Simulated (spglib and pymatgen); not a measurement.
**Ba2GdReO6: a form to analyse**

```yaml
crystal:
  lattice:
    - [0.00000, 4.25882, 4.25882]
    - [4.25882, 0.00000, 4.25882]
    - [4.25882, 4.25882, 0.00000]
  atoms:
    - { symbol: Ba, position: [0.25000, 0.25000, 0.25000] }
    - { symbol: Ba, position: [0.75000, 0.75000, 0.75000] }
    - { symbol: Gd, position: [0.50000, 0.50000, 0.50000] }
    - { symbol: Re, position: [0.00000, 0.00000, 0.00000] }
    - { symbol: O, position: [0.76705, 0.23295, 0.23295] }
    - { symbol: O, position: [0.23295, 0.76705, 0.76705] }
    - { symbol: O, position: [0.23295, 0.76705, 0.23295] }
    - { symbol: O, position: [0.76705, 0.23295, 0.76705] }
    - { symbol: O, position: [0.23295, 0.23295, 0.76705] }
    - { symbol: O, position: [0.76705, 0.76705, 0.23295] }
```

Q: Compute the reciprocal basis b1, b2, b3 (a_i·b_j = 2π δ_ij).

A: rows in 1/Å:
```
-0.7377   0.7377   0.7377
 0.7377  -0.7377   0.7377
 0.7377   0.7377  -0.7377
```

Zone volume 1.606 Å⁻³.

Q: How many irreducible k-points remain of a Γ-centred 9×9×9 mesh, with time reversal?

A: 35 of 729.

Structure: Materials Project mp-1207285, relaxed with DFT. (spglib and pymatgen; tolerance 0.01 Å.)
